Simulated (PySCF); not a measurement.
Gas-phase reaction: AlH3 + 2 AlClF2 + 4 HCl ⇌ 3 AlHCl2 + 4 HF

Energies from PySCF (xtb for GFN2), thermal terms from the rigid-rotor harmonic-oscillator model, ideal gas at 1 bar. † marks an energy on the PBE0/def2-TZVP geometry and frequencies; other levels use their own. CCSD(T) freezes the core. 6-31G* has spherical d functions here. All species are closed-shell singlets. B3LYP is the form with VWN-RPA correlation. AlH3, AlHCl2: computed as isolated molecules; such fragments, hydroxides, amides, oligomers or adducts are transient or little studied in the gas. CCSD(T) isn't extrapolated to the basis-set limit; its ΔH°(298 K) is 95.3 kJ in def2-SVP and 82.1 kJ in def2-TZVPP. The harmonic model lacks anharmonicity and excited electronic states, which grow with temperature; levels with a mode under 35 cm⁻¹ are left out.

ΔH° and ΔS° at 298 K: B3LYP/def2-TZVP† 108 kJ, 8 J/K; CCSD(T)/def2-SVP† 95 kJ, 8 J/K; CCSD(T)/def2-TZVPP† 82 kJ, 8 J/K; GFN2-xTB 187 kJ, 5 J/K; HF/6-31G* 155 kJ, 9 J/K; PBE/def2-SVP 102 kJ, 8 J/K.

Problem. With the heat capacities included, give log10 K (1 bar) at 600, 800, 1400, 1800, 2500 K from B3LYP/def2-TZVP†, CCSD(T)/def2-SVP†, CCSD(T)/def2-TZVPP†, GFN2-xTB, HF/6-31G*, PBE/def2-SVP.

Solution. 
```json
[
 {"T (K)": "600", "B3LYP/def2-TZVP†": "-8.9", "CCSD(T)/def2-SVP†": "-7.8", "CCSD(T)/def2-TZVPP†": "-6.6", "GFN2-xTB": "-16.0", "HF/6-31G*": "-12.9", "PBE/def2-SVP": "-8.4"},
 {"T (K)": "800", "B3LYP/def2-TZVP†": "-6.5", "CCSD(T)/def2-SVP†": "-5.6", "CCSD(T)/def2-TZVPP†": "-4.8", "GFN2-xTB": "-11.9", "HF/6-31G*": "-9.5", "PBE/def2-SVP": "-6.1"},
 {"T (K)": "1400", "B3LYP/def2-TZVP†": "-3.4", "CCSD(T)/def2-SVP†": "-2.9", "CCSD(T)/def2-TZVPP†": "-2.4", "GFN2-xTB": "-6.7", "HF/6-31G*": "-5.1", "PBE/def2-SVP": "-3.2"},
 {"T (K)": "1800", "B3LYP/def2-TZVP†": "-2.5", "CCSD(T)/def2-SVP†": "-2.1", "CCSD(T)/def2-TZVPP†": "-1.8", "GFN2-xTB": "-5.2", "HF/6-31G*": "-3.8", "PBE/def2-SVP": "-2.4"},
 {"T (K)": "2500", "B3LYP/def2-TZVP†": "-1.7", "CCSD(T)/def2-SVP†": "-1.4", "CCSD(T)/def2-TZVPP†": "-1.1", "GFN2-xTB": "-3.7", "HF/6-31G*": "-2.6", "PBE/def2-SVP": "-1.6"}
]
```
